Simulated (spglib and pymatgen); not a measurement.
Space group F-43m (No. 216); a = 13.358 Å, b = 13.358 Å, c = 13.358 Å, α = 90.00°, β = 90.00°, γ = 90.00°

| atom | site | symmetry | x | y | z |
|---|---|---|---|---|---|
| Ho | 16e | .3m | 0.0988 | 0.0988 | 0.0988 |
| Ho | 24g | 2.mm | 0.2500 | 0.2500 | 0.5610 |
| Ho | 24f | 2.mm | 0.0000 | 0.0000 | 0.3134 |
| Cd | 16e | .3m | 0.3308 | 0.3308 | 0.3308 |
| Ni | 16e | .3m | 0.8925 | 0.8925 | 0.8925 |

Question: Decompose the zone-centre vibrations into irreducible representations and say which are IR or Raman active.

Answer: Point group -43m, 24 atoms in the primitive cell, 72 modes. Γ = 5A1 + 5E + 7T1 + 12T2. Acoustic: T2. IR active: 11T2. Raman active: 5A1 + 5E + 11T2. Silent: 7T1. (Labels as in phonopy's character tables, standard setting.)

Structure: Materials Project mp-1212299, relaxed with DFT. Worked out with spglib and pymatgen to 0.01 Å.
